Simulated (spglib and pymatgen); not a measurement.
Space group P6₃mc (No. 186); a = b = 8.947 Å, c = 6.947 Å, α = β = 90.00°, γ = 120.00°

| atom | site | symmetry | x | y | z |
|---|---|---|---|---|---|
| Na | 6c | .m. | 0.2937 | 0.1469 | 0.0394 |
| Na | 6c | .m. | 0.5317 | 0.0634 | 0.3687 |
| Fe | 2b | 3m. | 0.3333 | 0.6667 | 0.2529 |
| S | 6c | .m. | 0.1891 | 0.3782 | 0.1459 |
| S | 2b | 3m. | 0.6667 | 0.3333 | 0.0920 |

In the conventional cell, repeated periodically, the S atom at (0.6667, 0.3333, 0.0920) of the first cell is removed; no atom relaxes.

Question: Which space group has the crystal after this change?

Answer: Trigonal, point group 3m (order 6, from 12), Pearson symbol hP21. Geometry alone; nothing is said of energy. Sites in one of the equivalent settings:

Space group P3m1 (No. 156); a = 8.947 Å, b = 8.947 Å, c = 6.947 Å, α = 90.00°, β = 90.00°, γ = 120.00°

```csv
atom,site,symmetry,x,y,z
Na,3d,.m.,0.2937,0.1469,0.0394
Na,3d,.m.,0.1469,0.2937,0.5394
Na,3d,.m.,0.0634,0.5317,0.8687
Na,3d,.m.,0.5317,0.0634,0.3687
Fe,1b,3m.,0.3333,0.6667,0.2529
Fe,1c,3m.,0.6667,0.3333,0.7529
S,3d,.m.,0.1891,0.3782,0.1459
S,3d,.m.,0.3782,0.1891,0.6459
S,1b,3m.,0.3333,0.6667,0.5920
```

Coordinates from mp-9266 of the Materials Project (computed, not measured). (spglib and pymatgen; tolerance 0.01 Å.)
